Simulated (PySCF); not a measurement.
Gas-phase reaction: 2 SbCl5 ⇌ Sb2 + 5 Cl2

Computed with PySCF and rigid-rotor harmonic-oscillator thermochemistry at 1 bar. † marks an energy on the PBE0/def2-TZVP geometry and frequencies; other levels use their own. All species are closed-shell singlets. B3LYP is the form with VWN-RPA correlation. Sb: scalar-relativistic def2 core potential, no spin-orbit coupling. The harmonic model lacks anharmonicity and excited electronic states, which grow with temperature; levels with a mode under 35 cm⁻¹ are left out. Soft modes under 120 cm⁻¹ make the harmonic entropy rough for SbCl5.

ΔH° and ΔS° at 298 K: B3LYP/def2-TZVP† 944 kJ, 559 J/K; PBE/def2-TZVP† 987 kJ, 559 J/K; PBE0/def2-SVP† 1087 kJ, 559 J/K; PBE0/def2-TZVP 1040 kJ, 559 J/K; r2SCAN/def2-TZVP† 1112 kJ, 559 J/K.

Q: With the heat capacities included, give log10 K (1 bar) at 600, 1000, 1200, 1800, 2000 K from B3LYP/def2-TZVP†, PBE/def2-TZVP†, PBE0/def2-SVP†, PBE0/def2-TZVP, r2SCAN/def2-TZVP†.

A: 
| T (K) | B3LYP/def2-TZVP† | PBE/def2-TZVP† | PBE0/def2-SVP† | PBE0/def2-TZVP | r2SCAN/def2-TZVP† |
|---|---|---|---|---|---|
| 600 | -53.4 | -57.1 | -65.8 | -61.7 | -68.0 |
| 1000 | -21.2 | -23.4 | -28.7 | -26.2 | -29.9 |
| 1200 | -13.3 | -15.1 | -19.5 | -17.4 | -20.6 |
| 1800 | -0.2 | -1.5 | -4.4 | -3.0 | -5.1 |
| 2000 | 2.3 | 1.2 | -1.4 | -0.2 | -2.1 |
